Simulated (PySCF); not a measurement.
Gas-phase reaction: 4 H3SiGeH3 + H2 → 4 GeH4 + 2 Si2H5

Method: PySCF energies plus ideal-gas RRHO corrections (1 bar). † marks an energy on the PBE0/def2-TZVP geometry and frequencies; other levels use their own. CCSD(T) freezes the core. 6-31G* has spherical d functions here. Open shells (unrestricted): Si2H5 (multiplicity 2); the rest are closed-shell singlets. B3LYP is the form with VWN-RPA correlation. Ge: all electrons, no relativistic terms. Si2H5: computed as isolated molecules; such fragments, hydroxides, amides, oligomers or adducts are transient or little studied in the gas. CCSD(T) isn't extrapolated to the basis-set limit; its ΔH°(298 K) is 293.4 kJ in def2-SVP and 329.9 kJ in def2-TZVPP. The harmonic model lacks anharmonicity and excited electronic states, which grow with temperature; levels with a mode under 35 cm⁻¹ are left out. Internal rotation in H3SiGeH3, Si2H5 is treated as a harmonic vibration of one conformer, which makes the entropy rough.

ΔH° and ΔS° at 298 K: B3LYP/6-31G* 318 kJ, 151 J/K; BLYP/def2-TZVP† 304 kJ, 152 J/K; CCSD(T)/def2-SVP† 293 kJ, 152 J/K; CCSD(T)/def2-TZVPP† 330 kJ, 152 J/K; HF/def2-TZVP† 227 kJ, 152 J/K.

Q: With the heat capacities included, give log10 K (1 bar) at 1000, 1600, 1800, 2000, 2500 K from B3LYP/6-31G*, BLYP/def2-TZVP†, CCSD(T)/def2-SVP†, CCSD(T)/def2-TZVPP†, HF/def2-TZVP†.

A: 
```
T (K)  B3LYP/6-31G*  BLYP/def2-TZVP†  CCSD(T)/def2-SVP†  CCSD(T)/def2-TZVPP†  HF/def2-TZVP†
-----  ------------  ---------------  -----------------  -------------------  -------------
1000           -9.5             -8.7               -8.2                -10.1           -4.7
1600           -3.7             -3.2               -2.9                 -4.1           -0.7
1800           -2.7             -2.3               -1.9                 -3.0            0.0
2000           -1.8             -1.5               -1.2                 -2.2            0.5
2500           -0.4             -0.1                0.1                 -0.7            1.5
```
